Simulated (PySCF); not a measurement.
Gas-phase reaction: 3 CH3SiH3 + 2 C3H3 (propargyl) → 3 H2CSiH2 + 2 C3H6 (cyclic)

Energies from PySCF, thermal terms from the rigid-rotor harmonic-oscillator model, ideal gas at 1 bar. † marks an energy on the PBE0/def2-TZVP geometry and frequencies; other levels use their own. MP2 and CCSD(T) freeze the core. Open shells (unrestricted): C3H3 (propargyl) (multiplicity 2); the rest are closed-shell singlets. B3LYP is the form with VWN-RPA correlation. H2CSiH2: computed as isolated molecules; such fragments, hydroxides, amides, oligomers or adducts are transient or little studied in the gas. MP2 isn't extrapolated to the basis-set limit; its ΔH°(298 K) is -15.0 kJ in def2-SVP and -16.8 kJ in def2-TZVPP. CCSD(T) isn't extrapolated to the basis-set limit; its ΔH°(298 K) is 50.9 kJ in def2-SVP and 62.7 kJ in def2-TZVPP. The harmonic model lacks anharmonicity and excited electronic states, which grow with temperature; levels with a mode under 35 cm⁻¹ are left out. Internal rotation in CH3SiH3 is treated as a harmonic vibration of one conformer, which makes the entropy rough. Warning, large T1 diagnostic: C3H3 (propargyl) (CCSD(T)/def2-SVP†, CCSD(T)/def2-TZVPP†). Warning, spin contamination: C3H3 (propargyl) (CCSD(T)/def2-SVP†, CCSD(T)/def2-TZVPP†, MP2/def2-SVP†).

```csv
level,"ΔE electronic, kJ","ΔH°(298 K), kJ","ΔS°(298 K), J/K","ΔG°(600 K), kJ"
B3LYP/def2-TZVP†,71,111,-65,154
CCSD(T)/def2-SVP†,10,51,-65,94
CCSD(T)/def2-TZVPP†,22,63,-65,106
MP2/def2-SVP†,-55,-15,-65,28
PBE0/def2-QZVP†,20,61,-65,104
PBE0/def2-TZVP,22,62,-65,105
```
ΔH° is lowest at MP2/def2-SVP† and highest at B3LYP/def2-TZVP†. No reference value is set beside these.
